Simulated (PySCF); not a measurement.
Gas-phase reaction: 2 B(CH3)3 + 3 C4H6 (butadiene) = 2 B + 6 C3H6 (propylene)

Method: PySCF energies plus ideal-gas RRHO corrections (1 bar). † marks an energy on the PBE0/def2-TZVP geometry and frequencies; other levels use their own. MP2 freezes the core. Open shells (unrestricted): B (multiplicity 2, electronic degeneracy 6); the rest are closed-shell singlets. Spin-orbit splitting is ignored; it lowers the true energy and changes the entropy of B. B3LYP is the form with VWN-RPA correlation. Methyl groups turn as free rotors in B(CH3)3. MP2 isn't extrapolated to the basis-set limit; its ΔH°(298 K) is 1184.1 kJ in def2-SVP and 1189.8 kJ in def2-TZVPP. The harmonic model lacks anharmonicity and excited electronic states, which grow with temperature; levels with a mode under 35 cm⁻¹ are left out. Internal rotation in C4H6 (butadiene), C3H6 (propylene) is treated as a harmonic vibration of one conformer, which makes the entropy rough.

```csv
level,"ΔE electronic, kJ","ΔH°(298 K), kJ","ΔS°(298 K), J/K","ΔG°(800 K), kJ"
B3LYP/def2-TZVP†,1154,1160,429,816
M06-2X/def2-TZVP†,1179,1185,429,841
MP2/def2-TZVPP†,1184,1190,429,846
PBE/def2-SVP,1241,1245,430,900
PBE/def2-TZVP†,1214,1220,429,876
PBE0/def2-QZVP†,1201,1207,429,863
PBE0/def2-SVP†,1229,1234,429,890
ωB97M-V/def2-TZVP†,1178,1184,429,840
```
ΔH° is lowest at B3LYP/def2-TZVP† and highest at PBE/def2-SVP. No reference value is set beside these.
